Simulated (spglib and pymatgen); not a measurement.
Space group I4mm (No. 107); a = 3.912 Å, b = 3.912 Å, c = 12.685 Å, α = 90.00°, β = 90.00°, γ = 90.00°

```json
[
 {"atom": "Sr", "site": "2a", "symmetry": "4mm", "x": "0.0000", "y": "0.0000", "z": "0.6456"},
 {"atom": "Pr", "site": "2a", "symmetry": "4mm", "x": "0.0000", "y": "0.0000", "z": "0.3579"},
 {"atom": "V", "site": "2a", "symmetry": "4mm", "x": "0.0000", "y": "0.0000", "z": "0.0030"},
 {"atom": "O", "site": "4b", "symmetry": "2mm.", "x": "0.0000", "y": "0.5000", "z": "0.4923"},
 {"atom": "O", "site": "2a", "symmetry": "4mm", "x": "0.0000", "y": "0.0000", "z": "0.8343"},
 {"atom": "O", "site": "2a", "symmetry": "4mm", "x": "0.0000", "y": "0.0000", "z": "0.1746"}
]
```

In the conventional cell, repeated periodically, the Sr atom at (0.0000, 0.0000, 0.6456) of the first cell is removed; no atom relaxes.

What space group results, and how do the sites split?

Tetragonal, point group 4mm (order 8, from 8), Pearson symbol tP13. Sites in one of the equivalent settings:

Space group P4mm (No. 99); a = b = 3.912 Å, c = 12.685 Å, α = β = γ = 90.00°

```csv
atom,site,symmetry,x,y,z
Sr,1b,4mm,0.5000,0.5000,0.1456
Pr,1a,4mm,0.0000,0.0000,0.3579
V,1a,4mm,0.0000,0.0000,0.0030
O,2c,2mm.,0.0000,0.5000,0.4923
O,1b,4mm,0.5000,0.5000,0.3343
O,1a,4mm,0.0000,0.0000,0.1746
Pr,1b,4mm,0.5000,0.5000,0.8579
V,1b,4mm,0.5000,0.5000,0.5030
O,2c,2mm.,0.0000,0.5000,0.9923
O,1a,4mm,0.0000,0.0000,0.8343
O,1b,4mm,0.5000,0.5000,0.6746
```

Coordinates from mp-1217973 of the Materials Project (computed, not measured). By spglib and pymatgen, symprec 0.01 Å.
